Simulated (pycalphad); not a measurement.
**Phase fractions of Mg-12.7Al (wt.%)**

All values are pycalphad results on the COST 507 light-alloy database (1999) (1 atm), not direct measurements. The database dates from 1999; later assessments differ in places, in temperatures and in the compounds included. Amounts are mole fractions of atoms. Diffusion is slow at the low end, where real alloys seldom reach equilibrium.

| T (°C) | LIQUID | HCP_A3 | ALMG_GAMMA |
|---|---|---|---|
| 602 | 1.000 | - | - |
| 577 | 0.886 | 0.114 | - |
| 552 | 0.580 | 0.420 | - |
| 527 | 0.397 | 0.603 | - |
| 502 | 0.266 | 0.734 | - |
| 477 | 0.159 | 0.841 | - |
| 452 | 0.061 | 0.939 | - |
| 427 | - | 0.986 | 0.014 |
| 402 | - | 0.949 | 0.051 |
| 377 | - | 0.916 | 0.084 |
| 352 | - | (withheld) | (withheld) |
| 327 | - | 0.860 | 0.140 |
| 302 | - | 0.837 | 0.163 |
| 277 | - | (withheld) | (withheld) |
| 252 | - | 0.799 | 0.201 |
| 227 | - | 0.784 | 0.216 |
| 202 | - | 0.771 | 0.229 |
| 177 | - | 0.760 | 0.240 |
| 152 | - | 0.751 | 0.249 |
| 127 | - | 0.744 | 0.256 |
| 102 | - | 0.737 | 0.263 |
| 77 | - | 0.732 | 0.268 |

Complete the blanks.


- 352, HCP_A3: 0.887
- 352, ALMG_GAMMA: 0.113
- 277, HCP_A3: 0.817
- 277, ALMG_GAMMA: 0.183

Database names, with the compositions (at.%) that they take in these runs: ALMG_GAMMA: Mg 59 Al 40. HCP_A3 is hcp.
